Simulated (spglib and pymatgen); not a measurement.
Lu2V2O7: a form to analyse

A powder of Lu₂V₂O₇ is cubic.

Simulated powder pattern, Cu Kα, λ = 1.54184 Å (kinematic, ideal powder, no thermal factors, no anomalous dispersion; the 18 strongest lines at most, above 1 %, up to 2θ = 90°):

```
2θ (°)  I/Imax (%)
------  ----------
15.56           33
30.05           19
31.42          100
36.44           31
39.85           21
47.93           11
52.49           48
55.10           10
61.68          2.9
62.47           42
65.59          9.5
67.88          5.4
73.81          5.5
77.42          6.8
79.57          3.4
85.22          4.0
85.93           17
88.73           14
```

### Question
What lattice and cell parameters give these lines?

### Answer
With 1/d² = (h² + k² + l²)/a², the values of sin²θ stand in the ratios 3 : 11 : 12 : 16 : 19 : 27 : 32 : 35 : 43 : 44 : 48 : 51 : 59 : 64 : 67 : 75 : 76 : 80. Centring F, a = 9.8613 Å, b = 9.8613 Å, c = 9.8613 Å, α = 90.00°, β = 90.00°, γ = 90.00°. Lines: 15.56° (111), 30.05° (311), 31.42° (222), 36.44° (400), 39.85° (331), 47.93° (511)+(333), 52.49° (440), 55.10° (531), 61.68° (533), 62.47° (622), 65.59° (444), 67.88° (711)+(551), 73.81° (553)+(731), 77.42° (800), 79.57° (733), 85.22° (751)+(555), 85.93° (662), 88.73° (840). The structure behind the pattern has space group Fd-3m, origin choice 1 (No. 227); the lines alone need not fix it.

Structure: Materials Project mp-20406, relaxed with DFT. Worked out with spglib and pymatgen to 0.01 Å.
